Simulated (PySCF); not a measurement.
Gas-phase reaction: 3 Br2 + 2 BO = 2 BBr3 + 2 O

Energies from PySCF, thermal terms from the rigid-rotor harmonic-oscillator model, ideal gas at 1 bar. † marks an energy on the PBE0/def2-TZVP geometry and frequencies; other levels use their own. MP2 and CCSD(T) freeze the core. 6-31G* has spherical d functions here. Open shells (unrestricted): BO (multiplicity 2), O (multiplicity 3, electronic degeneracy 9); the rest are closed-shell singlets. Spin-orbit splitting is ignored; it lowers the true energy and changes the entropy of O. B3LYP is the form with VWN-RPA correlation. Br: all electrons, no relativistic terms. MP2 isn't extrapolated to the basis-set limit; its ΔH°(298 K) is -121.2 kJ in def2-SVP and -82.4 kJ in def2-TZVPP. CCSD(T) isn't extrapolated to the basis-set limit; its ΔH°(298 K) is -130.4 kJ in def2-SVP and -100.5 kJ in def2-TZVPP. The harmonic model lacks anharmonicity and excited electronic states, which grow with temperature; levels with a mode under 35 cm⁻¹ are left out.

```tsv
level	ΔE electronic, kJ	ΔH°(298 K), kJ	ΔS°(298 K), J/K	ΔG°(2500 K), kJ
B3LYP/def2-TZVP†	6	5	-170	364
BLYP/def2-TZVP†	95	95	-170	454
CCSD(T)/def2-TZVPP†	-100	-100	-170	258
HF/6-31G*	-396	-397	-172	-33
HF/def2-TZVP†	-353	-353	-170	6
MP2/def2-TZVPP†	-82	-82	-170	276
PBE/def2-TZVP†	34	34	-170	393
PBE0/def2-QZVP†	-56	-56	-170	302
r2SCAN/def2-TZVP†	-51	-51	-170	308
```
ΔH° is lowest at HF/6-31G* and highest at BLYP/def2-TZVP†. No reference value is set beside these.
